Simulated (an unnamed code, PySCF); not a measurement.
Gas-phase reaction in SMILES: COB(F)F → [O]B(F)F + [CH3] (CH3) (the C-O bond at the site shown breaks; other sites are not compared here)
Each molecule is optimised on its own at B3LYP-D3(BJ)/def2-TZVP (unnamed code), one conformer each, not searched for the lowest. Frequencies are from the unnamed code or PySCF.

Property: bond dissociation energy (0 K, with B3LYP-D3(BJ) harmonic zero-point energies), in kcal/mol. Cores are frozen in the correlated levels unless marked. UHF or UKS for open shells. No spin-orbit coupling. Non-relativistic. CBS(X,Y): correlation extrapolated as X^-3; Hartree-Fock from the larger set. [CCSD(T)-MP2]/basis is that difference in the basis named.

```csv
level,program,bond dissociation energy (kcal/mol),minus last row
HF/6-31G*,unnamed code,55.9,-39.4
HF/cc-pVTZ,unnamed code,55.2,-40.1
BLYP/def2-TZVPD,unnamed code,86.6,-8.7
PBE0/def2-TZVPD,unnamed code,90.7,-4.6
BHLYP-D3(BJ)/def2-TZVPD,unnamed code + dftd3,85.3,-10.0
CAM-B3LYP/def2-TZVPD,unnamed code,91.3,-4.0
LC-wPBE/def2-TZVPD,unnamed code,91.4,-3.9
B2PLYP-D3(BJ)/def2-TZVPD,unnamed code + dftd3,92.2,-3.1
MP2/cc-pVQZ,unnamed code,101.7,6.4
"MP2/CBS(cc-pVTZ,cc-pVQZ)",unnamed code,103.2,7.9
"RI-MP2/CBS(aug-cc-pVTZ,aug-cc-pVQZ)",unnamed code,103.2,7.9
CCSD(T)/cc-pwCVTZ,unnamed code,92.1,-3.2
"RI-MP2/CBS(cc-pVTZ,cc-pVQZ)+[CCSD(T)-MP2]/cc-pVDZ",unnamed code,96.2,0.9
"RI-MP2/CBS(aug-cc-pVTZ,aug-cc-pVQZ)+[CCSD(T)-MP2]/aug-cc-pVTZ",unnamed code,95.4,0.1
"CCSD(T)/CBS(cc-pVTZ,cc-pVQZ)",unnamed code,95.3,0.0
```
